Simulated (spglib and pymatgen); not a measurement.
MgTiF6 structure problem

```
CELL_PARAMETERS angstrom
      2.60828     1.50589     4.44451
     -2.60828     1.50589     4.44451
      0.00000    -3.01178     4.44451
ATOMIC_POSITIONS crystal
  Mg 0.50000 0.50000 0.50000
  Ti 0.00000 0.00000 0.00000
  F  0.67162 0.84246 0.24225
  F  0.32838 0.15754 0.75775
  F  0.24225 0.67162 0.84246
  F  0.75775 0.32838 0.15754
  F  0.84246 0.24225 0.67162
  F  0.15754 0.75775 0.32838
```

### Question
Compute the reciprocal basis b1, b2, b3 (a_i·b_j = 2π δ_ij).

### Answer
rows in 1/Å:
```
 1.2045   0.6954   0.4712
-1.2045   0.6954   0.4712
 0.0000  -1.3908   0.4712
```

Zone volume 2.368 Å⁻³.

### Question
How many irreducible k-points remain of a Γ-centred 10×10×10 mesh, with time reversal?

### Answer
172 of 1000.

### Question
Give a standard band path and its points in this reciprocal basis.

### Answer
Several could match; the one computed here: the path of Hinuma et al. (seekpath, lattice type hR1): Γ–T, T–H_2, H_0–L, L–Γ, Γ–S_0, S_2–F, F–Γ.

```csv
point,k1,k2,k3
Γ,0.0000,0.0000,0.0000
T,0.5000,0.5000,0.5000
H_2,0.7568,0.2432,0.5000
H_0,0.5000,-0.2432,0.2432
L,0.5000,0.0000,0.0000
S_0,0.3716,-0.3716,0.0000
S_2,0.6284,0.0000,0.3716
F,0.5000,0.0000,0.5000
```

The structure is the DFT-relaxed one (GGA, GGA+U or r2SCAN) of Materials Project entry mp-1399447. By spglib and pymatgen, symprec 0.01 Å.
